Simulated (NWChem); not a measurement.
|  | SMILES | formula | geometry optimised at |
|---|---|---|---|
| A | F[SiH2]/C=C/C | C3H7FSi | B3LYP/6-31G* (spherical d) |
| B | [SiH2]1[SiH2][Si@H]([C@@H]1O)[SiH3] | CH10OSi4 | PBE-D3(BJ)/def2-SVP |
| C | [SH][GeH] | GeH2S, singlet | B3LYP/6-31G* (spherical d) |
| D | ClCC[SiH3] | C2H7ClSi | PBE0/def2-SVP |

### Question
Rank by vertical ionisation energy (ΔSCF), lowest first, as NWChem gives it at B3LYP/6-31G*. Flexible species stand in one conformer each, which need not be the lowest.

### Answer
B (8.39 eV), C (9.35 eV), A (9.83 eV), D (10.44 eV)
